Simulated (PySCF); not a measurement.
Gas-phase reaction: 2 SiF4.NH3 = 2 SiHF2 + 4 F + N2 + 2 H2

Method: PySCF energies plus ideal-gas RRHO corrections (1 bar). † marks an energy on the PBE0/def2-TZVP geometry and frequencies; other levels use their own. MP2 and CCSD(T) freeze the core. 6-31G* has spherical d functions here. Open shells (unrestricted): SiHF2 (multiplicity 2), F (multiplicity 2); the rest are closed-shell singlets. Spin-orbit splitting is ignored; it lowers the true energy and changes the entropy of F. B3LYP is the form with VWN-RPA correlation. Adducts (SiF4.NH3) have no counterpoise correction, and HF, PBE, BLYP, B3LYP and PBE0 lack dispersion. SiF4.NH3, SiHF2: computed as isolated molecules; such fragments, hydroxides, amides, oligomers or adducts are transient or little studied in the gas. MP2 isn't extrapolated to the basis-set limit. CCSD(T) isn't extrapolated to the basis-set limit.

| level | ΔH°(298 K), kJ |
|---|---|
| B3LYP/6-31G* | 2393 |
| BLYP/def2-TZVP† | 2341 |
| CCSD(T)/def2-SVP† | ___ |
| HF/6-31G* | 1815 |
| M06-2X/def2-TZVP† | 2505 |
| MP2/def2-TZVPP† | ___ |
| PBE/def2-TZVP† | 2469 |
| PBE0/def2-QZVP† | ___ |
| PBE0/def2-TZVP | ___ |
| r2SCAN/def2-TZVP† | 2480 |
| ωB97M-V/def2-TZVP† | 2497 |

Task: Some entries are withheld; supply them.

Result: 
- CCSD(T)/def2-SVP†, ΔH°(298 K), kJ: 2302
- MP2/def2-TZVPP†, ΔH°(298 K), kJ: 2559
- PBE0/def2-QZVP†, ΔH°(298 K), kJ: 2455
- PBE0/def2-TZVP, ΔH°(298 K), kJ: 2439
